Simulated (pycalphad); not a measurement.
Computed with pycalphad from the COST 507 light-alloy database (1999), at 1 atm. These are 1990s assessments: newer ones move some temperatures and phases. Kinetics are ignored, which matters at the lower temperatures.

# Ta-0.5Ti (at.%): equilibrium cooling sequence

| T (K) | phases above | phases below |
|---|---|---|
| 3282.3 | liquid | bcc + liquid |
| 3269.8 | bcc + liquid | bcc |

Changes were sought between steps of 50 K, so a narrower field can be missed.
